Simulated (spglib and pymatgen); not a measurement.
NdSbPt: one structure

```cif
data_Nd2Pt2Sb2
_chemical_formula_sum 'Nd2 Sb2 Pt2'
_space_group_name_H-M_alt 'P63mc'
_space_group_IT_number 186
_space_group_name_Hall 'P 6c -2c'
_cell_length_a 4.53774
_cell_length_b 4.53774
_cell_length_c 8.20486
_cell_angle_alpha 90.000
_cell_angle_beta 90.000
_cell_angle_gamma 120.000
loop_
_atom_site_label
_atom_site_type_symbol
_atom_site_symmetry_multiplicity
_atom_site_Wyckoff_symbol
_atom_site_fract_x
_atom_site_fract_y
_atom_site_fract_z
_atom_site_occupancy
Nd1 Nd 2 a 0.00000 0.00000 0.49810 1
Sb1 Sb 2 b 0.66667 0.33333 0.23870 1
Pt1 Pt 2 b 0.33333 0.66667 0.28710 1
```

Task: Compute the powder pattern for Fe Kα radiation (λ = 1.93735 Å).

Result: Simulated powder pattern, Fe Kα, λ = 1.93735 Å (kinematic, ideal powder, no thermal factors, no anomalous dispersion; the 30 strongest lines at most, above 1 %, up to 2θ = 90°):

| 2θ (°) | d (Å) | I/Imax (%) | hkl |
|---|---|---|---|
| 27.32 | 4.102 | 14 | (0002) |
| 31.72 | 3.544 | 12 | (1 0 -1 1) |
| 39.92 | 2.838 | 100 | (1 0 -1 2) |
| 50.55 | 2.269 | 65 | (1 1 -2 0) |
| 51.13 | 2.245 | 11 | (1 0 -1 3) |
| 56.36 | 2.051 | 12 | (0004) |
| 58.40 | 1.985 | 12 | (1 1 -2 2) |
| 60.92 | 1.911 | 2.2 | (2 0 -2 1) |
| 64.38 | 1.818 | 1.7 | (1 0 -1 4) |
| 66.27 | 1.772 | 24 | (2 0 -2 2) |
| 74.75 | 1.596 | 3.8 | (2 0 -2 3) |
| 79.08 | 1.522 | 27 | (1 1 -2 4) |
| 79.54 | 1.514 | 6.7 | (1 0 -1 5) |
| 83.02 | 1.462 | 2.0 | (2 1 -3 1) |
| 87.83 | 1.397 | 24 | (2 1 -3 2) |

Structure: Materials Project mp-15839, relaxed with DFT. Worked out with spglib and pymatgen to 0.01 Å.
